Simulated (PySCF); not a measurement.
Gas-phase reaction: SnH2 + HCl + 2 SnCl4 ⇌ 3 SnHCl3

Computed with PySCF (xtb for GFN2) and rigid-rotor harmonic-oscillator thermochemistry at 1 bar. † marks an energy on the PBE0/def2-TZVP geometry and frequencies; other levels use their own. All species are closed-shell singlets. Sn: scalar-relativistic def2 core potential, no spin-orbit coupling. SnH2, SnHCl3: computed as isolated molecules; such fragments, hydroxides, amides, oligomers or adducts are transient or little studied in the gas. The harmonic model lacks anharmonicity and excited electronic states, which grow with temperature; levels with a mode under 35 cm⁻¹ are left out. Soft modes under 120 cm⁻¹ make the harmonic entropy rough for SnCl4, SnHCl3.

ΔH° and ΔS° at 298 K: GFN2-xTB -54 kJ, -113 J/K; HF/def2-TZVP† -186 kJ, -115 J/K; M06-2X/def2-TZVP† -200 kJ, -115 J/K.

### Question
With the heat capacities included, give log10 K (1 bar) at 500, 1000, 1200, 1400, 2000 K from GFN2-xTB, HF/def2-TZVP†, M06-2X/def2-TZVP†.

### Answer
```tsv
T (K)	GFN2-xTB	HF/def2-TZVP†	M06-2X/def2-TZVP†
500	-0.2	13.4	14.9
1000	-2.8	3.8	4.5
1200	-3.2	2.2	2.8
1400	-3.4	1.1	1.6
2000	-3.8	-0.8	-0.5
```
